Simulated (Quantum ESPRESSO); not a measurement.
**K₂NaBiBr₆: field gradients at the nuclei**

```
BiK2NaBr6
1.0
    0.00000     5.74885     5.74885
    5.74885     0.00000     5.74885
    5.74885     5.74885     0.00000
K Na Bi Br
2 1 1 6
Direct
  0.75000   0.75000   0.75000
  0.25000   0.25000   0.25000
  0.50000   0.50000   0.50000
  0.00000   0.00000   0.00000
  0.75135   0.24865   0.24865
  0.24865   0.75135   0.75135
  0.24865   0.75135   0.24865
  0.75135   0.24865   0.75135
  0.24865   0.24865   0.75135
  0.75135   0.75135   0.24865
```
The geometry is a computed Materials Project entry, not a measured one. It is K2NaBiBr6 in Fm-3m; whether this form has been observed was not checked. Stability against distortions was not tested.

Principal values are ordered |Vxx| ≤ |Vyy| ≤ |Vzz|, η = (Vxx − Vyy)/Vzz, and C_Q = eQVzz/h is given by its size. Cores are frozen. Against all-electron runs on small test molecules, this scheme's |Vzz| missed by −5 % on Br.

Quadrupole moments taken as inputs (sizes, barn, from the tables of PySCF and pymatgen): ³⁹K 0.0585, ²³Na 0.104, ²⁰⁹Bi 0.516, ⁷⁹Br 0.313.

### Question
What do the calculations give at each independent site (field gradients by PBE PAW (JTH datasets; density from pw.x of a modified build of Quantum ESPRESSO, gradients reconstructed from it by a script), 30 Ha, k-mesh 4×4×4 through Γ)?

### Answer
```
site                          site symmetry  Vzz (a.u.)   η_Q  ∣C_Q∣ (MHz)
----------------------------  -------------  ----------  ----  -----------
K (atoms 1, 2)                         -43m           0     –      0 (³⁹K)
Na (atom 3)                            m-3m           0     –     0 (²³Na)
Bi (atom 4)                            m-3m           0     –    0 (²⁰⁹Bi)
Br (atoms 5, 6, 7, 8, 9, 10)            4mm       2.190  0.00   161 (⁷⁹Br)
```
